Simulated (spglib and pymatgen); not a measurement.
Space group P-1 (No. 2); a = 5.9139 Å, b = 7.1014 Å, c = 7.1062 Å, α = 107.15°, β = 109.09°, γ = 101.52°

```csv
atom,site,symmetry,x,y,z
Bi,2i,1,0.6170,0.2686,0.5576
P,2i,1,0.8210,0.3439,0.1417
Pb,2i,1,0.1674,0.1088,0.8221
O,2i,1,0.7417,0.0017,0.5271
O,2i,1,0.0646,0.4166,0.7153
O,2i,1,0.3423,0.6889,0.0946
O,2i,1,0.6347,0.2308,0.2180
O,2i,1,0.0377,0.2491,0.1573
```

**Question.** List the spots of the zero-order Laue zone for the beam along [011].

**Answer.** one of each Friedel pair, out to 0.62 1/Å (kinematic intensities, thin crystal, no double diffraction; above 0.5 % of the strongest):

```json
[
 {"hkl": "0 1 -1", "g (1/Å)": "0.176", "d (Å)": "5.694", "I (%)": "9.4"},
 {"hkl": "1 1 -1", "g (1/Å)": "0.247", "d (Å)": "4.054", "I (%)": "30"},
 {"hkl": "1 -1 1", "g (1/Å)": "0.269", "d (Å)": "3.712", "I (%)": "60"},
 {"hkl": "0 2 -2", "g (1/Å)": "0.351", "d (Å)": "2.847", "I (%)": "100"},
 {"hkl": "200", "g (1/Å)": "0.379", "d (Å)": "2.640", "I (%)": "12"},
 {"hkl": "1 2 -2", "g (1/Å)": "0.384", "d (Å)": "2.604", "I (%)": "6.9"},
 {"hkl": "2 1 -1", "g (1/Å)": "0.403", "d (Å)": "2.480", "I (%)": "15"},
 {"hkl": "1 -2 2", "g (1/Å)": "0.414", "d (Å)": "2.418", "I (%)": "16"},
 {"hkl": "2 2 -2", "g (1/Å)": "0.493", "d (Å)": "2.027", "I (%)": "1.8"},
 {"hkl": "0 3 -3", "g (1/Å)": "0.527", "d (Å)": "1.898", "I (%)": "27"},
 {"hkl": "2 -2 2", "g (1/Å)": "0.539", "d (Å)": "1.856", "I (%)": "0.9"},
 {"hkl": "1 3 -3", "g (1/Å)": "0.544", "d (Å)": "1.838", "I (%)": "12"},
 {"hkl": "1 -3 3", "g (1/Å)": "0.575", "d (Å)": "1.738", "I (%)": "35"},
 {"hkl": "3 1 -1", "g (1/Å)": "0.580", "d (Å)": "1.725", "I (%)": "7.0"},
 {"hkl": "3 -1 1", "g (1/Å)": "0.609", "d (Å)": "1.641", "I (%)": "9.1"},
 {"hkl": "2 3 -3", "g (1/Å)": "0.621", "d (Å)": "1.610", "I (%)": "3.7"}
]
```

Coordinates from mp-556878 of the Materials Project (computed, not measured). By spglib and pymatgen, symprec 0.01 Å.
